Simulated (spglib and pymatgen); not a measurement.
Simulated powder pattern, Co Kα, λ = 1.79026 Å (kinematic, ideal powder, no thermal factors, no anomalous dispersion; the 14 strongest lines at most, above 1 %, up to 2θ = 90°):

```
2θ (°)  I/Imax (%)
------  ----------
22.31          7.3
27.42           13
35.63          100
39.16           82
45.53          6.4
48.47           22
51.27          5.9
53.97           20
61.58           56
66.36           10
68.68           21
73.22           13
77.65           15
88.47           15
```

Q: Pick the candidate that matches the pattern.
A. EuGePt, P2₁3 (No. 198), a = b = c = 6.5426 Å, α = β = γ = 90.00°
B. LaGePt, I4₁md (No. 109), a = b = 4.2794 Å, c = 15.0827 Å, α = β = γ = 90.00°
C. BaGe3Pt, I4mm (No. 107), a = b = 4.5996 Å, c = 10.2915 Å, α = β = γ = 90.00°
D. GeTePt, P2₁3 (No. 198), a = b = c = 6.2943 Å, α = β = γ = 90.00°

A: A, EuGePt, P2₁3 (No. 198), a = b = c = 6.5426 Å, α = β = γ = 90.00°

Other candidates: GeTePt, DFT-relaxed, Materials Project mp-1224373; BaGe3Pt, DFT-relaxed, Materials Project mp-22346; LaGePt, DFT-relaxed, Materials Project mp-1077797.

Structure: Materials Project mp-19798, relaxed with DFT. Worked out with spglib and pymatgen to 0.01 Å.
